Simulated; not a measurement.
Species: [Cd(OCH3)2] (charge 0, multiplicity 1).

### Question
Give a relaxed geometry from r2SCAN-D4/def2-SVP.

### Answer
Several could match; the one computed here: the end point of this relaxation, one of several conformers.
Cartesian coordinates (Å) in one orientation:
```xyz
11

Cd     0.401     0.240    -0.007
O      0.448     1.133    -1.757
C     -0.686     1.728    -2.326
H     -1.526     1.022    -2.498
H     -0.405     2.133    -3.317
H     -1.088     2.579    -1.737
O      0.568    -0.833     1.632
C      0.355    -0.291     2.907
H      1.039     0.547     3.160
H      0.537    -1.085     3.656
H     -0.682     0.070     3.073
```
